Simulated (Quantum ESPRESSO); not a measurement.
## Quantum ESPRESSO run on a (111) slab of HfO2 (cut from a parent of space group no. 225; 6 atoms in the cell): self-consistent single point

Computed with PBE, PseudoDojo standard norm-conserving (PBE) pseudopotentials (plane waves; Quantum ESPRESSO 7.5).

The input file:

```fortran
&control
   calculation = 'scf'
   outdir = './tmp/'
   pseudo_dir = './'
   tprnfor = .true.
   tstress = .true.
/
&system
   ibrav = 0
   nat = 6
   ntyp = 2
   ecutwfc = 85
   occupations = 'smearing'
   smearing = 'fd'
   degauss = 0.00147
/
&electrons
   conv_thr = 1.0d-9
   mixing_beta = 0.4
/
ATOMIC_SPECIES
Hf   178.4900  Hf.upf
O     15.9990  O.upf
ATOMIC_POSITIONS crystal
Hf    0.6666666667    0.6666666667    0.4204780000
Hf    0.0000000000    0.0000000000    0.5795160000
O     0.3333333333    0.3333333333    0.3807200000
O     0.0000000000    0.0000000000    0.4602360000
O     0.6666666667    0.6666666667    0.5397580000
O     0.3333333333    0.3333333333    0.6192800000
K_POINTS automatic
4 4 1  0 0 0
CELL_PARAMETERS bohr
   6.7677249809     0.0000000000     0.0000000000
   3.3838624904     5.8610217593     0.0000000000
   0.0000000000     0.0000000000    34.7448673548
```

Output (repeated stretches shortened):

```
     Message from routine setup:
     using ibrav=0 with symmetry is DISCOURAGED, use correct ibrav instead
     G-vector sticks info
     --------------------
     sticks:   dense  smooth     PW     G-vecs:    dense   smooth      PW
     Sum        1069    1069    313               145955   145955   22801

     bravais-lattice index     =            0
     lattice parameter (alat)  =       6.7677  a.u.
     unit-cell volume          =    1378.1824 (a.u.)^3
     number of atoms/cell      =            6
     number of atomic types    =            2
     number of electrons       =        48.00
     number of Kohn-Sham states=           29
     kinetic-energy cutoff     =      85.0000  Ry
     charge density cutoff     =     340.0000  Ry
     scf convergence threshold =      1.0E-09
     mixing beta               =       0.4000
     number of iterations used =            8  plain     mixing
     Exchange-correlation= PBE
                           (   1   4   3   4   0   0   0)

     crystal axes: (cart. coord. in units of alat)
               a(1) = (   1.000000   0.000000   0.000000 )
               a(2) = (   0.500000   0.866025   0.000000 )
               a(3) = (   0.000000   0.000000   5.133907 )

     reciprocal axes: (cart. coord. in units 2 pi/alat)
               b(1) = (  1.000000 -0.577350  0.000000 )
               b(2) = (  0.000000  1.154701  0.000000 )
               b(3) = (  0.000000  0.000000  0.194783 )

     ./Hf.upf
     Pseudo is Norm-conserving + core correction, Zval = 12.0
     Using radial grid of 1656 points,  8 beta functions with:

     ./O.upf
     Pseudo is Norm-conserving + core correction, Zval =  6.0
     Using radial grid of  936 points,  5 beta functions with:

     atomic species   valence    mass     pseudopotential
     Hf               12.00   178.49000     Hf( 1.00)
     O                 6.00    15.99900     O ( 1.00)

     12 Sym. Ops., with inversion, found ( 6 have fractional translation)

   Cartesian axes

     site n.     atom                  positions (alat units)
         1        Hf     tau(   1) = (   1.0000000   0.5773503   2.1586947  )
         2        Hf     tau(   2) = (   0.0000000   0.0000000   2.9751810  )
         3        O      tau(   3) = (   0.5000000   0.2886751   1.9545809  )
         4        O      tau(   4) = (   0.0000000   0.0000000   2.3628086  )
         5        O      tau(   5) = (   1.0000000   0.5773503   2.7710671  )
         6        O      tau(   6) = (   0.5000000   0.2886751   3.1793256  )

     number of k points=     4  Fermi-Dirac smearing, width (Ry)=  0.0015
                       cart. coord. in units 2pi/alat
        k(    1) = (   0.0000000   0.0000000   0.0000000), wk =   0.1250000
        k(    2) = (   0.0000000   0.2886751   0.0000000), wk =   0.7500000
        k(    3) = (   0.0000000  -0.5773503   0.0000000), wk =   0.3750000
        k(    4) = (   0.2500000  -0.7216878   0.0000000), wk =   0.7500000

     Dense  grid:   145955 G-vectors     FFT dimensions: (  45,  45, 216)

     Initial potential from superposition of free atoms

     starting charge      47.9963, renormalised to      48.0000

     negative rho (up, down):  1.898E-05 0.000E+00

     Self-consistent Calculation

     iteration #  1     ecut=    85.00 Ry     beta= 0.40
     Davidson diagonalization with overlap
     ethr =  1.00E-02,  avg # of iterations =  2.0

     negative rho (up, down):  1.175E-08 0.000E+00

     total energy              =    -358.04360889 Ry
     estimated scf accuracy    <       2.52127865 Ry

     iteration #  2     ecut=    85.00 Ry     beta= 0.40
     Davidson diagonalization with overlap
     ethr =  5.25E-03,  avg # of iterations =  2.2

     total energy              =    -358.69875241 Ry
     estimated scf accuracy    <       0.14441473 Ry

     iteration #  3     ecut=    85.00 Ry     beta= 0.40
     Davidson diagonalization with overlap
     ethr =  3.01E-04,  avg # of iterations =  4.0

     total energy              =    -358.72189705 Ry
     estimated scf accuracy    <       0.04531793 Ry

   [... 10 blocks of this kind left out ...]

     iteration # 14     ecut=    85.00 Ry     beta= 0.40
     Davidson diagonalization with overlap
     ethr =  6.22E-12,  avg # of iterations =  3.0

     total energy              =    -358.73048098 Ry
     estimated scf accuracy    <          1.0E-09 Ry

     iteration # 15     ecut=    85.00 Ry     beta= 0.40
     Davidson diagonalization with overlap
     ethr =  2.16E-12,  avg # of iterations =  4.0

     End of self-consistent calculation

          k = 0.0000 0.0000 0.0000 ( 18149 PWs)   bands (ev):

   -61.5339 -61.5270 -30.3683 -30.1524 -29.9619 -29.9619 -29.9370 -29.9370
   -18.2984 -17.5236 -15.9298 -15.7253  -5.0756  -5.0756  -4.5646  -4.4536
    -4.4536  -2.5228  -1.8209  -1.7507  -1.3596  -1.3596  -0.8500  -0.8500
     3.8931   3.8931   4.0643   4.2503   4.2503

          k = 0.0000 0.2887 0.0000 ( 18233 PWs)   bands (ev):

   -61.5285 -61.5234 -30.3306 -30.1894 -30.1070 -30.0871 -29.9956 -29.9642
   -17.7466 -17.0384 -16.1606 -16.1288  -4.9759  -4.6265  -4.2817  -3.9416
    -3.6824  -3.3088  -2.3499  -2.0350  -1.5484  -1.0943  -1.0062  -0.8448
     4.0468   4.2850   4.3807   4.8126   4.8866

   [... 2 blocks of this kind left out ...]

     the Fermi energy is     1.2874 ev

!    total energy              =    -358.73048098 Ry
     estimated scf accuracy    <          6.0E-11 Ry
     smearing contrib. (-TS)   =       0.00000000 Ry
     internal energy E=F+TS    =    -358.73048098 Ry

     The total energy is F=E-TS. E is the sum of the following terms:
     one-electron contribution =   -2114.50425585 Ry
     hartree contribution      =    1064.55954984 Ry
     xc contribution           =     -90.54442483 Ry
     ewald contribution        =     781.75864986 Ry

     convergence has been achieved in  15 iterations

     Forces acting on atoms (cartesian axes, Ry/au):

     atom    1 type  1   force =     0.00000000    0.00000000    0.04393696
     atom    2 type  1   force =     0.00000000   -0.00000000   -0.04393696
     atom    3 type  2   force =     0.00000000    0.00000000   -0.02703794
     atom    4 type  2   force =    -0.00000000   -0.00000000    0.02949617
     atom    5 type  2   force =     0.00000000    0.00000000   -0.02949617
     atom    6 type  2   force =     0.00000000    0.00000000    0.02703794

     Total force =     0.084042     Total SCF correction =     0.000022

          total   stress  (Ry/bohr**3)                   (kbar)     P=      -38.23
  -0.00035297  -0.00000000   0.00000000          -51.92       -0.00        0.00
  -0.00000000  -0.00035297   0.00000000           -0.00      -51.92        0.00
   0.00000000   0.00000000  -0.00007364            0.00        0.00      -10.83

   JOB DONE.
```

The run converged in 15 iterations.

The starting cell has typed, rounded lattice constants, without a prior relaxation at this level. The slab is cut from that crystal, and its faces are unrelaxed. Its lattice was rescaled by up to half a per cent. Spin polarisation is off, though cut faces can carry moments; a gap of a slab can lie between surface states. Forces in this geometry exceed 1 eV/Å.

Cost on one core of a shared machine: roughly 70 s.
